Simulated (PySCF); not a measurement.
Gas-phase reaction: Al(CH3)3 + 2 C2F5 ⇌ AlCH3 + 2 CH2 + 2 C2HF5

Method: PySCF energies plus ideal-gas RRHO corrections (1 bar). † marks an energy on the PBE0/def2-TZVP geometry and frequencies; other levels use their own. Open shells (unrestricted): C2F5 (multiplicity 2), CH2 (multiplicity 3); the rest are closed-shell singlets. B3LYP is the form with VWN-RPA correlation. C2F5, AlCH3: computed as isolated molecules; such fragments, hydroxides, amides, oligomers or adducts are transient or little studied in the gas.

LDA/def2-TZVP† gives ΔH°(298 K) = 731 kJ.

Task: What do B3LYP/def2-TZVP†, PBE/def2-TZVP†, PBE/def2-SVP give?

Result: B3LYP/def2-TZVP†: 594 kJ; PBE/def2-TZVP†: 632 kJ; PBE/def2-SVP: 645 kJ. For scale, ΔH°(298 K) is 731 kJ at this level, 602 kJ at ωB97M-V/def2-TZVP†, and runs from 381 to 731 kJ over the 18 levels computed.
